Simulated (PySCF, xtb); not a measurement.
C5H6O2, SMILES C=CO[C@@H]1C=CO1. One conformer was computed; it need not be the lowest.

Harmonic wavenumbers (cm⁻¹) from GFN2-xTB (xtb 6.7.1) at its own minimum, in rising order: 80, 161, 173, 276, 388, 550, 621, 660, 694, 832, 843, 902, 914, 956, 987, 992, 1027, 1052, 1129, 1152, 1214, 1234, 1277, 1306, 1394, 1636, 1709, 2865, 3077, 3133, 3149, 3165, 3220.

Question: What does ωB97X-D3(BJ)/def2-SVP in PySCF give at its own minimum? (Estimate from the structure and the level; the computed values follow.)

Answer: 111, 170, 191, 311, 411, 575, 649, 718, 729, 886, 893, 943, 965, 974, 1008, 1011, 1067, 1109, 1204, 1235, 1288, 1350, 1366, 1415, 1435, 1680, 1746, 3099, 3198, 3236, 3256, 3304, 3328. Paired by order, the mean absolute difference is 63 cm⁻¹ and the zero-point energies are 61.1 and 64.1 kcal/mol.
